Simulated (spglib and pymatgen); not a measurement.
Space group Pnma (No. 62); a = 6.8594 Å, b = 4.1904 Å, c = 7.2112 Å, α = 90.00°, β = 90.00°, γ = 90.00°

| atom | site | symmetry | x | y | z |
|---|---|---|---|---|---|
| Ho | 4c | .m. | 0.4919 | 0.2500 | 0.2077 |
| Ni | 4c | .m. | 0.1910 | 0.2500 | 0.9188 |
| Ge | 4c | .m. | 0.1982 | 0.7500 | 0.0885 |

Expand the sites to the full conventional cell.

12 atoms, in fractional coordinates:

```tsv
atom	x	y	z
Ho	0.0081	0.7500	0.7077
Ho	0.4919	0.2500	0.2077
Ho	0.5081	0.7500	0.7923
Ho	0.9919	0.2500	0.2923
Ni	0.1910	0.2500	0.9188
Ni	0.3090	0.7500	0.4188
Ni	0.6910	0.2500	0.5812
Ni	0.8090	0.7500	0.0812
Ge	0.1982	0.7500	0.0885
Ge	0.3018	0.2500	0.5885
Ge	0.6982	0.7500	0.4115
Ge	0.8018	0.2500	0.9115
```

Coordinates from mp-542171 of the Materials Project (computed, not measured). Analysis: spglib and pymatgen, 0.01 Å.
